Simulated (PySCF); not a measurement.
CF3I, charge -1, doublet, at the geometry of the source list (a state made from the parent by changing its charge; the spin is typed, not shown lowest) (all electrons, no relativity) (in this run its highest filled SCF level lies above zero, so its values depend strongly on the basis, on diffuse functions most of all); SVWN5/3-21G run with PySCF.

The PySCF input:
```python
from pyscf import gto, scf, dft

mol = gto.Mole()
mol.atom = '''
    F    -0.62700000    1.20940000   -0.23420000
    C    -0.15310000   -0.00250000   -0.00660000
    F    -0.65910000   -0.44020000    1.13240000
    F    -0.56270000   -0.79890000   -0.97750000
    I     2.00180000    0.03230000    0.08600000
'''
mol.basis = '3-21g'
mol.charge = -1
mol.spin = 1
mol.verbose = 4
mol.build()

mf = dft.UKS(mol)
mf.xc = 'lda,vwn'
mf.kernel()
```

Task: Write the output that PySCF gives for this input, abridged.

Result: 
```
PySCF version 2.14.0

[INPUT] verbose = 4
[INPUT] num. atoms = 5
[INPUT] num. electrons = 87
[INPUT] charge = -1
[INPUT] spin (= nelec alpha-beta = 2S) = 1
[INPUT] symmetry False subgroup None
[INPUT] Mole.unit = angstrom
[INPUT] Symbol           X                Y                Z      unit          X                Y                Z       unit  Magmom
[INPUT]  1 F     -0.627000000000   1.209400000000  -0.234200000000 AA   -1.184858280102   2.285434775049  -0.442573858373 Bohr   0.0
[INPUT]  2 C     -0.153100000000  -0.002500000000  -0.006600000000 AA   -0.289317069671  -0.004724315311  -0.012472192422 Bohr   0.0
[INPUT]  3 F     -0.659100000000  -0.440200000000   1.132400000000 AA   -1.245518488701  -0.831857440034   2.139925863457 Bohr   0.0
[INPUT]  4 F     -0.562700000000  -0.798900000000  -0.977500000000 AA   -1.063348890293  -1.509702200915  -1.847207286762 Bohr   0.0
[INPUT]  5 I      2.001800000000   0.032300000000   0.086000000000 AA    3.782853756154   0.061038153823   0.162516446713 Bohr   0.0

nuclear repulsion = 464.227377148337
number of shells = 33
number of NR pGTOs = 141
number of NR cGTOs = 67
basis = 3-21g
ecp = {}

******** <class 'pyscf.dft.uks.UKS'> ********
method = UKS
initial guess = minao
damping factor = 0
level_shift factor = 0
DIIS = <class 'pyscf.scf.diis.CDIIS'>
diis_start_cycle = 1
diis_space = 8
diis_damp = 0
SCF conv_tol = 1e-09
SCF conv_tol_grad = None
SCF max_cycles = 50
direct_scf = True
direct_scf_tol = 1e-13
number electrons alpha = 44  beta = 43
XC library pyscf.dft.libxc version 7.1.2
    S. Lehtola, C. Steigemann, M. J. T. Oliveira, and M. A. L. Marques,  SoftwareX 7, 1–5 (2018)
XC functionals = lda,vwn
    P. A. M. Dirac,  Math. Proc. Cambridge Philos. Soc. 26, 376 (1930)
    F. Bloch,  Z. Phys. 57, 545 (1929)
    S. H. Vosko, L. Wilk, and M. Nusair,  Can. J. Phys. 58, 1200 (1980)
radial grids:
    Treutler-Ahlrichs [JCP 102, 346 (1995); DOI:10.1063/1.469408] (M4) radial grids

becke partition: Becke, JCP 88, 2547 (1988); DOI:10.1063/1.454033
pruning grids: <function nwchem_prune>
grids dens level: 3
symmetrized grids: False
atomic radii adjust function: <function treutler_atomic_radii_adjust>
small_rho_cutoff = 0
Set gradient conv threshold to 3.16228e-05
tot grids = 78864
init E= -7200.93391169255

cycle= 1 E= -7217.57056120566  delta_E= -16.6  |g|= 0.547  |ddm|= 3.15
cycle= 2 E= -7217.44244786635  delta_E= 0.128  |g|= 0.855  |ddm|= 1.35
cycle= 3 E= -7217.67854531561  delta_E= -0.236  |g|= 0.0759  |ddm|= 0.792
cycle= 4 E= -7217.68199876735  delta_E= -0.00345  |g|= 0.0123  |ddm|= 0.262
cycle= 5 E= -7217.68207474306  delta_E= -7.6e-05  |g|= 0.00146  |ddm|= 0.0255
cycle= 6 E= -7217.68207589736  delta_E= -1.15e-06  |g|= 0.000659  |ddm|= 0.00452
cycle= 7 E= -7217.68207615315  delta_E= -2.56e-07  |g|= 4.6e-05  |ddm|= 0.00164
cycle= 8 E= -7217.68207615358  delta_E= -4.35e-10  |g|= 5.33e-05  |ddm|= 0.000143
cycle= 9 E= -7217.6820761544  delta_E= -8.14e-10  |g|= 4.24e-06  |ddm|= 4.48e-05
Extra cycle  E= -7217.68207615439  delta_E= 7.28e-12  |g|= 6.76e-06  |ddm|= 1.76e-05
converged SCF energy = -7217.68207615439  <S^2> = 0.75070366  2S+1 = 2.0007035
```
